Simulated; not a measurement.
Ga(H)(Et)(OH) (C₂H₇GaO), SMILES C[CH2][GaH][OH].

The structure is a stationary point at B3LYP-D3(BJ)/def2-SVP. The structure was generated by enumeration; whether it is a known compound was not checked. One conformer was computed; it need not be the lowest.

Two levels are set side by side: PBE/def2-SVPD and CAM-B3LYP/def2-SVPD. Energy differences of separate SCF runs at the same geometry; the states with an electron removed or added have multiplicity 2 and 2. Differences are taken from unrounded values.

```
quantity                            PBE
---------------------------------  ----
vertical ionisation energy (eV)    9.46
vertical singlet–triplet gap (eV)  4.86
```

These are the PBE values. What does CAM-B3LYP give? (Estimate from the structure and the level; the computed values follow.)


```csv
quantity,CAM-B3LYP,PBE minus CAM-B3LYP
vertical ionisation energy (eV),9.97,-0.51
vertical singlet–triplet gap (eV),5.40,-0.54
```
